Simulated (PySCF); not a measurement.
BHN, SMILES N=[B] (connectivity only; charge and spin as stated), charge +1, multiplicity 1. Coordinates come from a PBE-D3(BJ)/def2-TZVPD optimisation. The spin state was assumed, not searched. The isomer is the one that the SMILES or the coordinates give; other isomers of the formula were not compared.

The numbers are results of PBE-D3(BJ)/def2-TZVPD in PySCF 2.14.0, not measurements.

Harmonic wavenumbers (cm⁻¹): 251, 251, 2014, 3568. Rotational constants (GHz): 44.87 (linear); symmetry number 1.

Task: Work out the zero-point energy and the ideal-gas rigid-rotor harmonic-oscillator thermochemistry at 298.15 K and 1 atm.

Result: ZPE = ½ Σ hcν = ½ × 6083 cm⁻¹ = 36.39 kJ/mol. H − E(el) = 47.61 kJ/mol. Entropy in J/(mol K): translation 149.30, rotation 49.31, vibration 14.45, total 213.06. G − E(el) = -15.91 kJ/mol. Cp = 43.89 J/(mol K).
